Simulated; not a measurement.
A set of related cells and their size of the site moment on Sc.

Cell A: a sheet of composition Sc2, 2 atoms, hexagonal cell of 5.27 Å (24.0 Å²), symmetry P6/mmm, 0.0 Å thick under 16 Å of vacuum, in-plane vectors relaxed; planes from bottom to top: Sc2, all atoms in one plane; a model cell; spin state with PBE: parallel moments, net moment 3.5 μB a cell, k-point mesh 18×18×1.
```yaml
crystal:
  lattice:
    - [5.26887, 0.00000, 0.00000]
    - [-2.63444, 4.56298, 0.00000]
    - [0.00000, 0.00000, 16.00000]
  atoms:
    - { symbol: Sc, position: [0.33333, 0.66667, 0.50000] }
    - { symbol: Sc, position: [0.66667, 0.33333, 0.50000] }
```

Cell B: a sheet of composition Sc, 1 atom, square cell of 2.93 Å (8.6 Å²), symmetry P4/mmm, 0.0 Å thick under 16 Å of vacuum, in-plane vectors relaxed; planes from bottom to top: Sc; a model cell; spin state with PBE: net moment 1.1 μB a cell, k-point mesh 20×20×1.
```yaml
crystal:
  lattice:
    - [2.93472, 0.00000, 0.00000]
    - [0.00000, 2.93472, 0.00000]
    - [0.00000, 0.00000, 16.00000]
  atoms:
    - { symbol: Sc, position: [0.00000, 0.00000, 0.50000] }
```

Cell C: a sheet of composition Sc, 1 atom, hexagonal cell of 3.14 Å (8.6 Å²), symmetry P6/mmm, 0.0 Å thick under 16 Å of vacuum, in-plane vectors relaxed; planes from bottom to top: Sc; a model cell; spin state with PBE: net moment 1.2 μB a cell, k-point mesh 24×24×1.
```
Sc
1.0
    3.14379     0.00000     0.00000
   -1.57190     2.72260     0.00000
    0.00000     0.00000    16.00000
Sc
1
Direct
  0.00000   0.00000   0.50000
```

Plane-wave PAW calculations with the program, its default PAW set, cutoff 420 eV, 500 eV for r2SCAN. The structures are at rest with PBE; other levels are single points on them. Neutral cells; Fermi-Dirac smearing of at most 0.10 eV in the solids, energies taken to zero width. The lattices are those relaxed with PBE, so at other levels the solids can be strained, which adds to the spread. No search over spin orders was made beyond those shown. A dispersion term ran beside these levels; it doesn't touch the electrons. Spin density integrated in a sphere around each atom; mean over the atoms, with the range where they differ.

Values (μB):

| cell | PBE | r2SCAN |
|---|---|---|
| A | 1.08 | 1.21 |
| B | 0.57 | 0.64 |
| C | 0.60 | 0.56 |

With PBE the value is lowest for B and highest for A. With r2SCAN the value is lowest for C and highest for A.
